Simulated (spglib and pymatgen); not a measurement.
Space group I4/mmm (No. 139); a = b = 4.156 Å, c = 9.429 Å, α = β = γ = 90.00°

```json
[
 {"atom": "Lu", "site": "2a", "symmetry": "4/mmm", "x": "0.0000", "y": "0.0000", "z": "0.0000"},
 {"atom": "Si", "site": "4e", "symmetry": "4mm", "x": "0.0000", "y": "0.0000", "z": "0.3719"},
 {"atom": "Os", "site": "4d", "symmetry": "-4m2", "x": "0.0000", "y": "0.5000", "z": "0.2500"}
]
```

All Si atoms are moved by 0.15 Å along [110], the rest is kept.

Problem. What space group results, and how do the sites split?

Solution. Orthorhombic, point group mm2 (order 4, from 16), Pearson symbol oF20. Sites in one of the equivalent settings:

Space group Fmm2 (No. 42); a = c = 5.8776 Å, b = 9.4294 Å, α = β = γ = 90.00°

```csv
atom,site,symmetry,x,y,z
Lu,4a,mm2,0.0000,0.0000,0.0000
Si,8c,m..,0.0000,0.3719,0.0255
Os,8b,..2,0.2500,0.2500,0.2500
```

The structure is the DFT-relaxed one (GGA, GGA+U or r2SCAN) of Materials Project entry mp-12101. Worked out with spglib and pymatgen to 0.01 Å.
